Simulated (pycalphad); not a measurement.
An equivalent pycalphad script:

```python
from pycalphad import Database, equilibrium, calculate, variables as v
import numpy as np
db = Database('COST507.tdb')
comps = ['MG', 'CU', 'CR', 'AL', 'VA']
phases = ['AL11CR2', 'AL13CR2', 'AL4CR', 'AL8CR5_H', 'AL8CR5_L', 'AL9CR4_H', 'AL9CR4_L', 'ALCR2', 'ALCU_DELTA', 'ALCU_EPSILON', 'ALCU_ETA', 'ALCU_PRIME', 'ALCU_THETA', 'ALCU_ZETA', 'ALMG_BETA', 'ALMG_EPS', 'ALMG_GAMMA', 'BCC_A2', 'CUMG2', 'FCC_A1', 'GAMMA_D83', 'GAMMA_H', 'HCP_A3', 'LAVES_C15', 'LAVES_C36', 'LIQUID', 'QPHASE', 'SPHASE', 'TAU', 'VPHASE']
eq = equilibrium(db, comps, phases, {v.X('CU'): 0.0048, v.X('CR'): 0.0085, v.X('AL'): 0.0042, v.T: np.arange(1650, 349, -50), v.P: 101325, v.N: 1}, output=['HM', 'SM'])
```

Computed with pycalphad from the COST 507 light-alloy database (1999), at 1 atm. No gas phase is included, though pure Mg would boil below 1377 °C. The data set is of 1999 and partly superseded. The system is extrapolated from its subsystems; higher-order compounds may be missing. Phase fractions are per mole of atoms. Kinetics are ignored, which matters at the lower temperatures.

Results at three of the temperatures:

```
T = 1450.00 K, P = 101325 Pa, N = 1 mol of atoms
G = -84929 J/mol, H = 44095 J/mol, S = 88.98 J/(mol K)  (SER reference)
chemical potentials (J/mol): Mg -84460, Cu -165459, Cr -65716, Al -141412
phase             fraction      x(Mg)      x(Cu)      x(Cr)      x(Al)
LIQUID              0.9916     0.9908     0.0048   0.000574     0.0038
BCC_A2              0.0084   6.11e-05   1.02e-10     0.9472     0.0527
```

```
T = 1100.00 K, P = 101325 Pa, N = 1 mol of atoms
G = -55379 J/mol, H = 32020 J/mol, S = 79.45 J/(mol K)  (SER reference)
chemical potentials (J/mol): Mg -54952, Cu -122889, Cr -43696, Al -101706
phase             fraction      x(Mg)      x(Cu)      x(Cr)      x(Al)
LIQUID              0.9907     0.9917     0.0048   3.24e-05     0.0034
BCC_A2              0.0093   8.14e-05   1.08e-12     0.9089     0.0910
```

```
T = 550.00 K, P = 101325 Pa, N = 1 mol of atoms
G = -20401 J/mol, H = 6388 J/mol, S = 48.71 J/(mol K)  (SER reference)
chemical potentials (J/mol): Mg -20162, Cu -47964, Cr -17841, Al -50086
phase             fraction      x(Mg)      x(Cu)      x(Cr)      x(Al)
HCP_A3              0.9789     0.9998   2.15e-05   1.37e-05   0.000132
BCC_A2              0.0105   5.15e-05      1e-14     0.8080     0.1920
LAVES_C15           0.0100     0.3338     0.4600   2.18e-05     0.2062
CUMG2               0.0006     0.6667     0.3333       none       none
```

Changes of the phase set, refined by bisection:

```csv
T (°C),phases above,phases below
644.1,bcc + liquid,bcc + hcp + liquid
497.9,bcc + hcp + liquid,bcc + hcp + LAVES_C15 + liquid
481.2,bcc + hcp + LAVES_C15 + liquid,bcc + CUMG2 + hcp + LAVES_C15
237.9,bcc + CUMG2 + hcp + LAVES_C15,ALCR2 + bcc + CUMG2 + hcp
```

Database names, with the compositions (at.%) that they take in these runs: LAVES_C15: Cu 46 Mg 33 Al 19-21; CUMG2: Mg 67 Cu 33; ALCR2: Cr 67 Al 33. BCC_A2 is bcc; HCP_A3 is hcp. An entry "none" or "no" means that the model of the phase leaves that element out.
